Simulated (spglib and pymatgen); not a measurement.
Space group Pnma (No. 62); a = 13.5470 Å, b = 10.1846 Å, c = 6.9673 Å, α = β = γ = 90.00°

| atom | site | symmetry | x | y | z |
|---|---|---|---|---|---|
| K | 8d | 1 | 0.3603 | 0.0013 | 0.1803 |
| Re | 4c | .m. | 0.0978 | 0.2500 | 0.1762 |
| Cl | 8d | 1 | 0.1109 | 0.0155 | 0.1957 |
| Cl | 4c | .m. | 0.2220 | 0.2500 | 0.9322 |
| Cl | 4c | .m. | 0.2446 | 0.2500 | 0.4012 |
| Cl | 4c | .m. | 0.0042 | 0.2500 | 0.4692 |
| O | 4c | .m. | 0.4993 | 0.2500 | 0.4740 |

Q: Compute the powder pattern for neutron radiation (λ = 1.5401 Å).

A: Simulated powder pattern, neutron, λ = 1.5401 Å (kinematic, ideal powder, no thermal factors, coherent scattering alone; the 30 strongest lines at most, above 1 %, up to 2θ = 90°):

```json
[
 {"2θ (°)": "15.39", "d (Å)": "5.750", "I/Imax (%)": "34", "hkl": "(011)"},
 {"2θ (°)": "15.69", "d (Å)": "5.640", "I/Imax (%)": "35", "hkl": "(210)"},
 {"2θ (°)": "17.40", "d (Å)": "5.092", "I/Imax (%)": "20", "hkl": "(020)"},
 {"2θ (°)": "18.25", "d (Å)": "4.857", "I/Imax (%)": "39", "hkl": "(201)"},
 {"2θ (°)": "31.07", "d (Å)": "2.875", "I/Imax (%)": "60", "hkl": "(022)"},
 {"2θ (°)": "31.69", "d (Å)": "2.820", "I/Imax (%)": "100", "hkl": "(420)"},
 {"2θ (°)": "31.78", "d (Å)": "2.813", "I/Imax (%)": "47", "hkl": "(122)"},
 {"2θ (°)": "32.42", "d (Å)": "2.758", "I/Imax (%)": "49", "hkl": "(302)"},
 {"2θ (°)": "35.21", "d (Å)": "2.546", "I/Imax (%)": "80", "hkl": "(040)"},
 {"2θ (°)": "36.98", "d (Å)": "2.428", "I/Imax (%)": "62", "hkl": "(402)"},
 {"2θ (°)": "39.93", "d (Å)": "2.255", "I/Imax (%)": "15", "hkl": "(241)"},
 {"2θ (°)": "43.17", "d (Å)": "2.093", "I/Imax (%)": "14", "hkl": "(512)"},
 {"2θ (°)": "48.61", "d (Å)": "1.871", "I/Imax (%)": "45", "hkl": "(342)"},
 {"2θ (°)": "51.98", "d (Å)": "1.757", "I/Imax (%)": "65", "hkl": "(442)"},
 {"2θ (°)": "52.94", "d (Å)": "1.728", "I/Imax (%)": "24", "hkl": "(104)"},
 {"2θ (°)": "54.10", "d (Å)": "1.693", "I/Imax (%)": "21", "hkl": "(800)+(451)"},
 {"2θ (°)": "56.10", "d (Å)": "1.638", "I/Imax (%)": "15", "hkl": "(542)"},
 {"2θ (°)": "59.65", "d (Å)": "1.548", "I/Imax (%)": "16", "hkl": "(324)"},
 {"2θ (°)": "60.62", "d (Å)": "1.526", "I/Imax (%)": "17", "hkl": "(062)"},
 {"2θ (°)": "60.99", "d (Å)": "1.518", "I/Imax (%)": "29", "hkl": "(460)"},
 {"2θ (°)": "61.04", "d (Å)": "1.516", "I/Imax (%)": "14", "hkl": "(162)"},
 {"2θ (°)": "63.71", "d (Å)": "1.459", "I/Imax (%)": "25", "hkl": "(822)"},
 {"2θ (°)": "65.18", "d (Å)": "1.430", "I/Imax (%)": "33", "hkl": "(144)"},
 {"2θ (°)": "66.20", "d (Å)": "1.410", "I/Imax (%)": "26", "hkl": "(840)"},
 {"2θ (°)": "66.31", "d (Å)": "1.408", "I/Imax (%)": "16", "hkl": "(524)"},
 {"2θ (°)": "74.44", "d (Å)": "1.273", "I/Imax (%)": "21", "hkl": "(080)"},
 {"2θ (°)": "83.55", "d (Å)": "1.156", "I/Imax (%)": "18", "hkl": "(382)"},
 {"2θ (°)": "83.71", "d (Å)": "1.154", "I/Imax (%)": "20", "hkl": "(744)"},
 {"2θ (°)": "85.58", "d (Å)": "1.134", "I/Imax (%)": "16", "hkl": "(862)"},
 {"2θ (°)": "86.15", "d (Å)": "1.128", "I/Imax (%)": "29", "hkl": "(482)"}
]
```

Coordinates from mp-556347 of the Materials Project (computed, not measured). By spglib and pymatgen, symprec 0.01 Å.
